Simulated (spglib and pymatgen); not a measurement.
The cell below is in an arbitrary setting: basis, origin, orientation and order of atoms are not standard.

```xyz
20
Lattice="-0.0143 -9.6896 -4.5204 9.2508 4.6032 2.7489 12.1965 -1.2421 2.6240" Properties=species:S:1:pos:R:3 pbc="T T T"
Mn    19.9593     0.1476     3.7513
Mn    19.9521    -4.6972     1.4911
Mn    15.3267    -6.9988     0.1166
Mn    15.3339    -2.1540     2.3768
Mn     9.2356    -1.5329     1.0648
Mn    13.8539    -4.0762     0.1791
Mn     9.2285    -6.3778    -1.1953
O      5.0980    -1.1833     0.3563
O      6.3211    -7.9034    -2.0642
O     13.3732    -1.8826     1.7734
O     10.8899    -2.4986     0.6902
O     16.3774     1.3331     3.4688
O     11.3447     0.2042     1.4098
O      9.2974    -4.5997    -0.3934
O     11.7219    -7.5242    -0.9654
O     12.1358    -4.8521    -0.3265
O      9.1596    -8.1558    -1.9972
O      6.7350    -5.2313    -1.4253
O      7.5814    -0.5673     1.4395
Pb    13.8610     0.7686     2.4393
```

Task: What is the symmetry of this crystal? Give space group, standard cell and sites.

Result: Trigonal, point group -3, Pearson symbol hR20; the primitive cell holds 20 atoms. Sites, in one of the equivalent choices of origin:

Space group R-3, hexagonal axes (No. 148); a = 10.6922 Å, b = 10.6922 Å, c = 6.5403 Å, α = 90.00°, β = 90.00°, γ = 120.00°

| atom | site | symmetry | x | y | z |
|---|---|---|---|---|---|
| Mn | 9e | -1 | 0.0000 | 0.5000 | 0.0000 |
| Mn | 9d | -1 | 0.5000 | 0.5000 | 0.5000 |
| Mn | 3b | -3. | 0.0000 | 0.0000 | 0.5000 |
| Pb | 3a | -3. | 0.0000 | 0.0000 | 0.0000 |
| O | 18f | 1 | 0.0489 | 0.2756 | 0.0833 |
| O | 18f | 1 | 0.1597 | 0.1474 | 0.3289 |

Coordinates from mp-1105390 of the Materials Project (computed, not measured). By spglib and pymatgen, symprec 0.01 Å.
